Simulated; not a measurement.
A user runs the program on a (100) slab of TiTe2 (cut from a parent of space group no. 164; 6 atoms in the cell) and asks whether the run is sound. The aim is a self-consistent single point with DFT, PBE, plane waves, default PAW files.

Input:

Input for the program:
```yaml
crystal:
  lattice:
    - [3.844861, 0.000000, 0.000000]
    - [0.000000, 6.754529, 0.000000]
    - [0.000000, 0.000000, 19.519800]
  atoms:
    - { symbol: Ti, position: [0.928571, 0.000000, 0.415168] }
    - { symbol: Ti, position: [0.428571, 0.000000, 0.584837] }
    - { symbol: Te, position: [0.428571, 0.749830, 0.358610] }
    - { symbol: Te, position: [0.428571, 0.250170, 0.471721] }
    - { symbol: Te, position: [0.928571, 0.749830, 0.528279] }
    - { symbol: Te, position: [0.928571, 0.250170, 0.641390] }
basis:
  ecutwfc: 145.0
kpoints:
  mp_grid: { grid: [5, 3, 1] }
hamiltonian:
  xc: pbe
  pseudopotentials: { kind: paw }
efield:
  axis: 3
  dipole_correction: true
scf:
  occupations: { method: gaussian, width: 0.136 }
output:
  forces: true
  eigenvalues: true
```

Log, with long lists cut:

```
WARN basis.ecutwfc = 145 eV is below the records' recommended cutoff, and the density's cutoff is lower with it unless basis.ecutrho_ratio is high enough to …
WARN dft: RAYON_NUM_THREADS=1 ignored (pool sized by the plan → 1); use --threads N
Pseudopotentials: kind: paw
Pseudopotential: Ti, paw, valence charge 12
Pseudopotential: Te, paw, valence charge 16
Crystal: 6 atoms, lattice volume = 506.934 Å³
Basis set: ecut = 145 eV, 2025 PW (Γ), exchange–correlation on 32×54×160 points (8 copies of the dense FFT grid, shifted against one another)
Bands: 53, of which v1, the nominal top of the filled ones, is band 44 counted from 1 (43 counted from 0)
Symmetry: 2 space group operations
k-points: 6 of 15 (time reversal used)
Initial density: superposition of atomic densities (neutral atoms: chi_scale 0, normalization atom), corrected by the library's trained network
Initial wavefunctions: pseudopotential atomic-orbital guess
Eigensolver: davidson
Functional: x = pbe(κ = 0.804, μ = 0.2195149727645171), c = pbe(β = 0.06672455060314922)
SCF iter   1: F=—  HF=-32672.760279 eV  |F-HF|=—  |Δ(HF+E_count)|=         —  Δρ=1.46e-1  dr2=7.58e1  ethr=1.77e-3  p=0.000 e·Å  D=6.60e-6 V/Å  ΔV_dip=-0.00 eV  dr2_dipole=2.12e-8  V_vac-E_F(+/−)=3.34/3.34 eV  ⟨swp⟩=6.3  Hψ=1293  notcnv=0
all-band conjugate gradients solve this SCF's bands
efield: sawtooth ramp at fractional position 0.9500 (placed from the atoms, in the widest stretch of the axis that holds none …
   [... lines left out ...]
WARN: efield: at this solve's end the planar-averaged density reaches 2.71e-4 e/Å³ inside the ramp window [0.8988, 0.1012] (bound 1e-5 e/Å³) …
SCF 1 converged in 11 iterations: F = -32616.274935 eV  dr2 = 2.83e-8
Free energy (F): -32616.274935 eV
Internal energy: -32616.234497 eV  (E = F + TS)
E sigma→0 (E₀):  -32616.254716 eV
Entropy (-TS):   -0.040438 eV (-6.740 meV/atom)
Fermi energy:    -0.750750 eV
Dipole field:    D = -0.000010 V/Å  (p = -0.000027 e·Å, saw-weighted, corrected)
Work function:   Φ+ = withheld (plateau slope 9.5e-2 eV/Å)   Φ− = withheld (plateau slope 9.5e-2 eV/Å)
Levels:          The Fermi level and band energies are counted from a zero that moves with the ramp; work functions are not
Vacuum region:   at the solve's end the planar-averaged density reaches 2.71e-4 e/Å³ inside the ramp window [0.8988, 0.1012] (bound 1e-5 e/Å³)
--- Forces (eV/Å), atoms counted from 1 ---
  atom   1  Ti    -0.00000000    -1.80692163     0.72244231
  atom   2  Ti     0.00000000     1.80651952    -0.72353926
  atom   3  Te     0.00000000     1.26164768     0.57211609
  atom   4  Te    -0.00000000    -0.14807460     0.28986257
  atom   5  Te     0.00000000     0.14811937    -0.28908064
  atom   6  Te    -0.00000000    -1.26128482    -0.57183261
```

### Question
Can these results be used? Check the input.

### Answer
The run is not sound. The fault is a basis or grid far too coarse for these potentials. The error of an incomplete plane-wave basis or grid does not cancel at such settings. To fix it, restore the cutoff that the potentials need and check convergence. The run converged in 11 iterations without an error; against the sound input the free energy rises by 50.9 eV/atom and the largest force goes from 1.236 to 1.946 eV/Å.

An input that runs soundly differs in these lines (not the only fix; some lines may just follow from the change or write a value another way):
```diff
-  ecutwfc: 145.0
+  ecutwfc: 420.0 eV
-  occupations: { method: gaussian, width: 0.136 }
+  occupations: { method: gaussian, width: 0.136 eV }
```

With that input, the run converged in 8 iterations: free energy E − TS (on the zero of these files) -32921.3977 eV; Fermi level (on the code's own zero) 0.04 eV; largest force (vector length) 1.236 eV/Å (DFT, PBE, plane waves, default PAW files).

On the sound input: the starting cell comes from a database of computed structures (which also holds hypothetical and non-ambient phases and stackings), without a prior relaxation at this level. The slab is cut from that crystal, and its faces are unrelaxed. Its lattice was rescaled in the plane by a random factor within 2.5 % of one. Spin-orbit coupling is off. Spin polarisation is off, so a magnetic state, if there is one, cannot be reached. Forces in this geometry exceed 1 eV/Å.
